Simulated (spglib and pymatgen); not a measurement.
Space group I4/m (No. 87); a = 5.7894 Å, b = 5.7894 Å, c = 8.3972 Å, α = 90.00°, β = 90.00°, γ = 90.00°

| atom | site | symmetry | x | y | z |
|---|---|---|---|---|---|
| Sr | 4d | -4.. | 0.0000 | 0.5000 | 0.2500 |
| Y | 2a | 4/m.. | 0.0000 | 0.0000 | 0.0000 |
| Ta | 2b | 4/m.. | 0.0000 | 0.0000 | 0.5000 |
| O | 4e | 4.. | 0.0000 | 0.0000 | 0.2632 |
| O | 8h | m.. | 0.2038 | 0.3266 | 0.0000 |

All O atoms are moved by 0.15 Å along [100], the rest is kept.

### Question
Which space group has the crystal after this change?

### Answer
Monoclinic, point group m (order 2, from 8), Pearson symbol mS20. Geometry alone; nothing is said of energy. Sites in one of the equivalent settings:

Space group Cm (No. 8); a = 8.1874 Å, b = 8.3972 Å, c = 5.7894 Å, α = 90.00°, β = 135.00°, γ = 90.00°

```json
[
 {"atom": "Sr", "site": "4b", "symmetry": "1", "x": "0.5000", "y": "0.2500", "z": "0.5000"},
 {"atom": "Y", "site": "2a", "symmetry": "m", "x": "0.0000", "y": "0.0000", "z": "0.0000"},
 {"atom": "Ta", "site": "2a", "symmetry": "m", "x": "0.0000", "y": "0.5000", "z": "0.0000"},
 {"atom": "O", "site": "4b", "symmetry": "1", "x": "0.0000", "y": "0.2632", "z": "0.0259"},
 {"atom": "O", "site": "2a", "symmetry": "m", "x": "0.2962", "y": "0.5000", "z": "0.4955"},
 {"atom": "O", "site": "2a", "symmetry": "m", "x": "0.2038", "y": "0.0000", "z": "0.5563"},
 {"atom": "O", "site": "2a", "symmetry": "m", "x": "0.3266", "y": "0.0000", "z": "0.1487"},
 {"atom": "O", "site": "2a", "symmetry": "m", "x": "0.1734", "y": "0.5000", "z": "0.9031"}
]
```

Coordinates from mp-1080719 of the Materials Project (computed, not measured). (spglib and pymatgen; tolerance 0.01 Å.)
